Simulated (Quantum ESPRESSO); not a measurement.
```
Ta2O5
1.0
    3.84085     0.00000     0.00000
    0.00000    13.03732     0.00000
    0.00000     0.00000     3.87416
Ta O
4 10
Cartesian
  0.00000   1.90084   0.08798
  0.00000  11.13648   0.08798
  1.92043   4.61782   3.78618
  1.92043   8.41950   3.78618
  1.92043   2.41490   0.00798
  1.92043  10.62242   0.00798
  0.00000   4.10376   3.86618
  0.00000   8.93356   3.86618
  0.00000  11.09567   1.96672
  0.00000   1.94165   1.96672
  1.92043   8.46031   1.90744
  1.92043   4.57701   1.90744
  1.92043   6.51866   3.85479
  0.00000   0.00000   0.01937
```
The cell comes from the Materials Project (a computed structure). It is Ta2O5 in Pmmn; whether this form has been observed was not checked. Stability against distortions was not tested. The run has no spin polarisation.

A lattice sum over point charges, one formal value an element (Ta +5, O -2), with no Sternheimer factor, costs far less than a self-consistent run. Taken along the main axis of each site's self-consistent tensor, it gives:

| site | V along that axis, point charges (a.u.) |
|---|---|
| Ta (atoms 1, 2, 3, 4) | -0.039 |
| O1 (atoms 5, 6, 7, 8) | -0.216 |
| O3 (atoms 13, 14) | -0.202 |

Task: How do the values of the PAW reconstruction of the field gradient on a scalar-relativistic PBE ground state (a modified build of Quantum ESPRESSO, JTH datasets) compare?

Result: 
```csv
site,"Vzz, PAW (a.u.)",PAW over point charges
Ta,-3.628,93
O1,-0.557,2.6
O3,-0.479,2.4
```
  Cores are frozen. Against all-electron runs on small test molecules, this scheme's |Vzz| missed by −2 to +6 % on O. Ta had no test against all-electron runs. Spin–orbit coupling is left out, a limit on Ta.
